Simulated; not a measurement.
**Sc2NOF MXene monolayer in a perpendicular field**

What dipole does a perpendicular field induce in the Sc2NOF MXene monolayer, and does the gap follow? A positive field points along +c.

Method: plane-wave DFT, PBE-D3(BJ), built-in PAW (set soft_1); PAW set soft_1.

Most raw output is cut from this account.

## Step 1: The starting structure

The cell holds 5 atoms: 1 F, 2 Sc, 1 N and 1 O. Cell: a = 3.155 Å, b = 3.155 Å, c = 40.551 Å, α = 90.0°, β = 90.0°, γ = 120.0°. Vacuum lies along c.

## Step 2: Relaxing the slab

The starting cell is a guess, so the in-plane lattice and the atoms are relaxed first, with the slab cut off from its images along the normal.

The input, input.yaml:

```yaml
crystal:
  lattice:
    - [3.15458, 0.0, 0.0]
    - [-1.57729, 2.7319464183, 0.0]
    - [0.0, 0.0, 40.5509642317]
  atoms:
    - { symbol: F, position: [0.3333333333, 0.6666666667, 0.4414198365] }
    - { symbol: Sc, position: [0.6666666667, 0.3333333333, 0.4671999046] }
    - { symbol: "N", position: [0.0, 0.0, 0.4978949386] }
    - { symbol: Sc, position: [0.3333333333, 0.6666666667, 0.5285899725] }
    - { symbol: O, position: [0.6666666667, 0.3333333333, 0.5585801635] }
  periodic: [true, true, false]
kpoints:
  mp_grid: { grid: [12, 12, 1] }
hamiltonian:
  xc: pbe
  dispersion: d3bj
  pseudopotentials: { kind: paw, paw: { folder: soft_1 } }
scf:
  occupations: { method: fermi_dirac, width: 0.05 }
  convergence: { dr2_threshold: 1.0e-09 }
relax:
  f_tol: 0.004
  max_steps: 90
  cell: {}
output:
  write_potential: true
  write_density: true
  volumetric_format: npy
```

Launch:

```sh
dft run input.yaml --threads 2 --pin off --max-ram 3072MiB --backend cpu --events-out ev --progress --plain --runs-dir out
```

The job ended after 2.4 min (2 threads of Arm Neoverse V1, shared host; peak memory 0.62 GiB; 4.6 min of CPU time).

Step by step:

```tsv
step	energy less that of the first step (eV)	largest force component (eV/Å)	volume (Å³)
1	0.0000	6.8635	349.47
2	-1.6384	1.6973	356.35
3	-1.7699	0.3621	362.92
4	-1.7783	0.1234	362.14
5	-1.7809	0.0684	363.81
6	-1.7808	0.0319	364.21
7	-1.7810	0.0043	363.88
8	-1.7810	0.0006	363.82
9*	-1.7872	0.0002	363.82
10	-1.7871	0.0068	364.26
11	-1.7871	0.0010	364.28
12*	-1.7873	0.0009	364.28
```

Relaxation steps marked * repeat the geometry before them on a plane-wave basis chosen anew for their cell, so energy and pressure can jump there.

The run keeps the 6 symmetry operations that it works with, so distortions that break them were not tested.

```tsv
cell as run	before	after	change
a (Å)	3.155	3.221	+2.1 %
b (Å)	3.155	3.221	+2.1 %
```

The atoms that moved most (Å, along periodic axes as changes of fractional coordinates times the final cell, across vacuum about the mean position):

```tsv
atom	dx	dy	dz	length
Sc4	0.000	0.000	0.250	0.250
O5	0.000	0.000	-0.230	0.230
Sc2	0.000	0.000	0.107	0.107
N3	0.000	0.000	-0.094	0.094
F1	0.000	0.000	-0.033	0.033
```

Final coordinates:

```xyz
5
Lattice="3.2207 0.0000 0.0000 -1.6104 2.7892 0.0000 0.0000 0.0000 40.5510" Properties=species:S:1:pos:R:3
F     0.0000    1.8595   17.8673
Sc    1.6104    0.9297   19.0523
N     0.0000    0.0000   20.0963
Sc    0.0000    1.8595   21.6845
O     1.6104    0.9297   22.4209
```

This step gave:

- gap on the k-mesh: 3.655 eV

The lattice constant a goes from 3.155 to 3.221 Å.

## Step 3: Single point, field 0

A sawtooth potential applies the field, turning back in the middle of the vacuum. With the dipole correction the typed value is the field outside the slab. The induced dipole is small, so the SCF threshold is tight.

The cell differs from the one that the last finished run ended in (c 40.551 → 22.554 Å).

The input, input.yaml:

```yaml
crystal:
  lattice:
    - [3.2207151035, 0.0, 0.0]
    - [-1.6103575517, 2.789221098, 0.0]
    - [0.0, 0.0, 22.5535935772]
  atoms:
    - { symbol: F, position: [0.3333333333, 0.6666666667, 0.3990494894] }
    - { symbol: Sc, position: [0.6666666667, 0.3333333333, 0.4515878349] }
    - { symbol: "N", position: [0.0, 0.0, 0.4978777425] }
    - { symbol: Sc, position: [0.3333333333, 0.6666666667, 0.5682966649] }
    - { symbol: O, position: [0.6666666667, 0.3333333333, 0.6009505106] }
kpoints:
  mp_grid: { grid: [18, 18, 1] }
  band_path:
    path: [[0, 0, 0], [0.5, 0, 0], [0.33333333, 0.33333333, 0], [0, 0, 0]]
    npoints: 16
hamiltonian:
  xc: pbe
  dispersion: d3bj
  pseudopotentials: { kind: paw, paw: { folder: soft_1 } }
scf:
  occupations: { method: fermi_dirac, width: 0.02585 }
  convergence: { dr2_threshold: 1.0e-10 }
efield:
  axis: 3
  dipole_correction: true
  ramp_position: 0.97
  ramp_width: 0.06
  amplitude: 0
output:
  dos: { projected: true, e_range: [-6, 5] }
  write_potential: true
  write_density: true
  volumetric_format: npy
  elf: true
```

It took 23 s on 2 threads; peak memory 0.53 GiB; 46 s of CPU time.

This step gave:

```yaml
dipole_along_the_normal: -0.04956 e·Å
gap_along_the_path: 3.655 eV
smallest_direct_gap_along_the_path: 3.903 eV
step_between_the_vacuum_levels: 0.9983 eV
ionisation_energy_upper_face: 7.620 eV
electron_affinity_upper_face: 3.964 eV
ionisation_energy_lower_face: 6.621 eV
gap_the_smaller_of_path_and_mesh: 3.655 eV
```

Running mean over a fixed 2.7 Å (it still follows the layers) of the planar mean; the ramp of the sawtooth is left out. The electron's electrostatic potential energy less the Fermi level by z:

z (Å), electron's electrostatic potential energy less the Fermi level (eV) and a bar from the least value:
```
      3.0       4.80 ############################
      3.5       4.80 ############################
      4.0       4.80 ############################
      4.5       4.80 ############################
      5.0       4.80 ############################
      5.5       4.80 ############################
      6.0       4.79 ############################
      6.5       4.77 ############################
      7.0       4.64 ############################
      7.5       3.62 #########################
      8.0       1.61 #####################
      8.5      -0.82 ################
      9.0      -3.98 #########
      9.5      -6.72 ####
     10.0      -8.44 
     10.5      -8.26 
     11.0      -7.61 ##
     11.5      -7.52 ##
     12.0      -7.78 #
     12.5      -7.72 ##
     13.0      -6.62 ####
     13.5      -5.22 #######
     14.0      -2.61 ############
     14.5       0.84 ####################
     15.0       3.90 ##########################
     15.5       5.44 #############################
     16.0       5.73 ##############################
     16.5       5.78 ##############################
     17.0       5.79 ##############################
     17.5       5.79 ##############################
     18.0       5.79 ##############################
     18.5       5.79 ##############################
     19.0       5.79 ##############################
     19.5       5.79 ##############################
```

The density of states has structure finer than the step of the table below, so its rows give means over 0.25 eV, whole bins alone (the curve runs from -6 to 3.48 eV). Peaks (eV: height): -3.790: 9.43, -3.740: 8.22, -3.550: 8.81, -3.220: 8.92, -2.170: 10.4, -2.000: 11.5, -1.890: 10.7.

Table of density of states by energy, zero at the Fermi level of the run, which the smearing sets inside the gap; means over each step:

```tsv
energy (eV)	density of states (states/eV a cell)
-4.75	0
-4.50	2.04
-4.25	4.48
-4.00	1.54
-3.75	6.42
-3.50	4.35
-3.25	5.11
-3.00	4.18
-2.75	2.90
-2.50	1.87
-2.25	5.80
-2.00	8.29
-1.75	0.853
-1.50	0
-1.25	0
-1.00	0
-0.75	0
-0.50	0
-0.25	0
0.00	0
0.25	0
0.50	0
0.75	0
1.00	0
1.25	0
1.50	0
1.75	0.699
2.00	3.67
2.25	3.03
2.50	2.78
2.75	3.01
3.00	3.15
3.25	2.43
```

Projected DOS per atom over height of the atomic layer and energy from the Fermi level. Layers: F Sc N Sc O from below.

Values in states/eV, 22 rows by 5 columns, each cell a mean:
```
0.08 1.86 0.12 0.40 0.01
0.11 2.26 0.16 0.75 0.06
0.07 1.77 0.09 0.48 0.07
0.09 2.05 0.19 0.46 0.18
0.00 0.00 0.00 0.00 0.00
0.00 0.00 0.00 0.00 0.00
0.00 0.00 0.00 0.00 0.00
0.00 0.00 0.00 0.00 0.00
0.00 0.00 0.00 0.00 0.00
0.00 0.00 0.00 0.00 0.00
0.00 0.00 0.00 0.00 0.00
0.00 0.00 0.00 0.00 0.00
0.17 0.68 2.84 0.25 1.68
0.11 0.52 2.14 0.27 0.97
0.13 0.44 1.22 0.35 0.80
0.05 0.29 1.01 0.81 2.40
0.07 0.29 1.20 1.04 3.22
0.12 0.20 0.68 0.59 1.26
0.08 0.10 0.40 0.45 0.87
0.00 0.00 0.00 0.00 0.00
0.00 0.00 0.00 0.00 0.00
1.97 0.17 0.03 0.01 0.00
```
Columns: height of the atomic layer (Å) from 9 to 13.6 (not evenly spaced); rows upwards: energy from the Fermi level (eV) from -5.96 to 3.4.

Electronic bands along the path, in eV, zero at the Fermi level of the run, which the smearing sets inside the gap:

```tsv
point	band 17	band 18	band 19	band 20	band 21	band 22	band 23	band 24
Γ	-3.84	-2.24	-1.82	-1.82	2.44	2.44	2.80	3.78
halfway	-3.45	-2.78	-2.09	-1.91	2.00	2.86	3.02	3.68
M	-3.11	-2.76	-2.29	-2.20	1.83	3.53	3.80	3.87
halfway	-3.21	-3.07	-2.41	-1.99	2.06	3.18	3.43	3.81
K	-3.62	-2.85	-2.69	-1.91	2.61	2.70	2.95	3.77
halfway	-3.36	-2.90	-2.16	-1.92	2.19	2.47	3.42	3.65
Γ	-3.84	-2.24	-1.82	-1.82	2.44	2.44	2.80	3.78
```

Electrostatic potential energy in the ca plane at fractional y = 0.333, with atoms of Sc and O within 0.2 Å of it. With pseudopotentials it is smooth inside the atoms' cores, unlike the true potential.

Ten even steps from '0' (-38 eV) to '9' (5 eV), each cell a mean:
```
99999999999999999999875335788888778999999999
99999999999999999999862000588987103899999999
99999999999999999999851000478995001899999999
99999999999999999999862001588987214999999999
99999999999999999999886435788887778999999999
99999999999999999999988778888866789999999999
99999999999999999999988888888765689999999999
99999999999999999999988778888876789999999999
```
Columns run along c (16.0 Å, from fractional 0.07 to 0.78 of the cell; values clipped at the 3rd and 97th percentile), rows up along a (3.2 Å). Atoms in or near the plane, at fractional coordinates: Sc at (0.45, 0.67), O at (0.60, 0.67).

ELF in the ca plane at fractional y = 0.333, with atoms of Sc and O within 0.2 Å of it. It is the smooth field of the valence electrons, not physical close to the nuclei.

Values, 5 rows by 16 columns, each cell a mean:
```
0.00 0.00 0.00 0.00 0.00 0.00 0.03 0.09 0.46 0.30 0.16 0.48 0.74 0.29 0.02 0.00
0.00 0.00 0.00 0.00 0.00 0.00 0.00 0.10 0.43 0.40 0.11 0.66 0.69 0.40 0.03 0.00
0.00 0.00 0.00 0.00 0.00 0.00 0.03 0.10 0.47 0.30 0.15 0.49 0.74 0.30 0.02 0.00
0.00 0.00 0.00 0.00 0.00 0.01 0.14 0.43 0.13 0.51 0.33 0.17 0.19 0.06 0.00 0.00
0.00 0.00 0.00 0.00 0.00 0.01 0.15 0.44 0.13 0.53 0.34 0.15 0.16 0.05 0.00 0.00
```
Columns run along c (16.0 Å, from fractional 0.07 to 0.78 of the cell), rows up along a (3.2 Å). Atoms in or near the plane, at fractional coordinates: Sc at (0.45, 0.67), O at (0.60, 0.67).

Valence density in the ca plane at fractional y = 0.333, with atoms of Sc and O within 0.2 Å of it. It is the smooth field of the valence electrons, not physical close to the nuclei.

Ten steps, logarithmic in the rise over the least value, from '0' (0.0 e/Å³) to '9' (8.1 e/Å³), each cell a mean:
```
00000000001235653222234543100000000000000000
00000000000258985211247874200000000000000000
00000000000269996211258985200000000000000000
00000000000258975211247874200000000000000000
00000000011235543222234542100000000000000000
00000000012322233332333221000000000000000000
00000000023322234433343210000000000000000000
00000000012222233332233221000000000000000000
```
Columns run along c (16.0 Å, from fractional 0.23 to 0.94 of the cell), rows up along a (3.2 Å). Atoms in or near the plane, at fractional coordinates: Sc at (0.45, 0.67), O at (0.60, 0.67).

The gap is 3.66 eV, with the valence edge 7.62 eV and the conduction edge 3.96 eV under the upper vacuum level.

## Step 4: Single point, field 0.1 V/Å

Edit input.yaml of step 3 so:

```diff
@@ -26,7 +26,6 @@
   dipole_correction: true
-  ramp_position: 0.97
-  ramp_width: 0.06
-  amplitude: 0
+  ramp_position: 0.9407
+  ramp_width: 0.136
+  amplitude: 0.1
 output:
-  dos: { projected: true, e_range: [-6, 5] }
   write_potential: true
@@ -34,2 +33 @@
   volumetric_format: npy
-  elf: true
```

Run time: 24 s. Hardware: 2 threads; peak memory 0.5 GiB; 47 s of CPU time.

The dipole is -0.0253 e·Å, 0.0242 e·Å from its value without field, and the gap 3.654 eV.

## Step 5: Single point, field -0.1 V/Å

Edit input.yaml of step 4 so:

```diff
@@ -28,3 +28,3 @@
   ramp_width: 0.136
-  amplitude: 0.1
+  amplitude: -0.1
 output:
```

The job ended after 23 s (2 threads; peak memory 0.5 GiB).

The dipole is -0.0738 e·Å, -0.0243 e·Å from its value without field, and the gap 3.657 eV.

## Step 6: Response, atoms held

This step: plane-wave DFT, PBE-D3(BJ), built-in PAW (set soft_1); response to a field along the normal, atoms held; PAW set soft_1.

The dipoles give the slope, and the difference of two potentials shows where the field is screened.

Numbers from this step:

```
equivalent conductor thickness p/(ε₀AE) : 4.885 Å
distance between the outer atoms        : 4.554 Å
```

Dipole of the cell against applied field:

```tsv
applied field (V/Å)	dipole of the cell (e·Å)
-0.1000	-0.0738
0.0000	-0.0496
0.1000	-0.0253
```

Local field over the applied field, running mean. From the potentials at -0.1 and 0.1 V/Å; running mean over 2.5 Å. Table of local field over applied field by z:

z (Å), local field over applied field and a bar from the least value:
```
      4.5      1.000 ##############################
      5.0      1.000 ##############################
      5.5      0.999 ##############################
      6.0      0.995 ##############################
      6.5      0.984 #############################
      7.0      0.947 ############################
      7.5      0.863 #########################
      8.0      0.747 #####################
      8.5      0.617 #################
      9.0      0.480 ############
      9.5      0.341 #######
     10.0      0.241 ####
     10.5      0.176 #
     11.0      0.147 
     11.5      0.140 
     12.0      0.143 
     12.5      0.170 #
     13.0      0.228 ###
     13.5      0.324 ######
     14.0      0.454 ###########
     14.5      0.619 #################
     15.0      0.773 ######################
     15.5      0.896 ##########################
     16.0      0.962 #############################
     16.5      0.988 ##############################
     17.0      0.996 ##############################
     17.5      0.999 ##############################
     18.0      1.000 ##############################
```

The induced electron density oscillates, so the rows of the table below give means over windows of 0.5 Å about each position, cut where the curve ends. Its maxima inside the range that stand out by 2 % of the span (Å: e/Å³ per V/Å): 8.46: 0.00310, 9.16: 0.00149, 10.15: 0.00187, 11.28: 1.7e-4, 12.69: 0.00162, 13.67: -0.00120. Its minima: 8.88: 9.3e-4, 9.59: 1.7e-4, 10.99: -2.6e-4, 11.84: -0.00163, 13.39: -0.00178, 14.24: -0.00360.

Electrons, planar mean, per unit field. The induced electron density by z; means over each step:

```tsv
z (Å)	induced electron density (e/Å³ per V/Å)
4.5	2.9e-7
5.0	1.1e-6
5.5	4.4e-6
6.0	1.7e-5
6.5	6.6e-5
7.0	2.4e-4
7.5	7.8e-4
8.0	0.00211
8.5	0.00263
9.0	0.00123
9.5	5.0e-4
10.0	0.00151
10.5	0.00106
11.0	-1.4e-5
11.5	-4.7e-4
12.0	-0.00129
12.5	8.6e-4
13.0	2.3e-4
13.5	-0.00151
14.0	-0.00267
14.5	-0.00301
15.0	-0.00148
15.5	-5.4e-4
16.0	-1.8e-4
16.5	-5.3e-5
17.0	-1.4e-5
17.5	-3.9e-6
18.0	-9.7e-7
```

The smaller of the gaps on the path and on the k-mesh, counted as 0 under 0.03 eV; in a wide-gap layer a fall can come from a state in the tilted vacuum. The gap stays at 3.66 eV for applied field from -0.1 to 0.1 V/Å.

By hand: between -0.1 and 0.1 V/Å the dipole changes by 0.04851 e·Å, a slope of 0.2425 e·Å²/V. A perfect conductor of thickness t has p = ε₀AEt, so t = 180.95 × 0.2425 / 8.983 = 4.89 Å (e/ε₀ = 180.95 V·Å, A in Å²).

The induced dipole is that of a conductor 4.89 Å thick.

## Step 7: Results

| Quantity | Value |
| --- | --- |
| gap without field | 3.66 eV |
| ionisation energy, upper face | 7.62 eV |
| electron affinity, upper face | 3.96 eV |
| step between the vacuum levels | 0.998 eV |
| equivalent conductor thickness, atoms held | 4.89 Å |

What this shows: The induced dipole equals that of a perfect conductor 4.89 Å thick, while the outer atoms lie 4.55 Å apart; an out-of-plane ε follows only once a thickness t is chosen, by 1 − 1/ε = 4.89 Å / t. The two faces differ: the vacuum level above lies 1.00 eV higher than the one below. The gap stays within 0.01 eV of 3.66 eV over the fields run, up to 0.1 V/Å in size. Semilocal functionals give gaps that are too small, and excitons are not included. The MXene's terminations sit over the metal atoms of its far layer; the site over carbon or nitrogen, which some compounds prefer, was not run.

[Logs are printed without paths, hosts, clocks, repeated set-up lines and the standing remarks that a program may print on its own settings, such as how far it seeks lower states.]

[Hosts, paths, dates, database ids (printed as entryN), source tags and the programs' standing remarks are cut or masked in the printed files.]

[Maps of the electrostatic potential energy from the program leave out the sawtooth potential of an applied field or a dipole correction, so their vacuum need not be flat; planar profiles and work functions include it.]

[The density of states shown here was stored with 400 of the rows of the run's finer table, so its peaks can read low, often by over a quarter, or be missed, and its means over a window can be off by a tenth or more.]
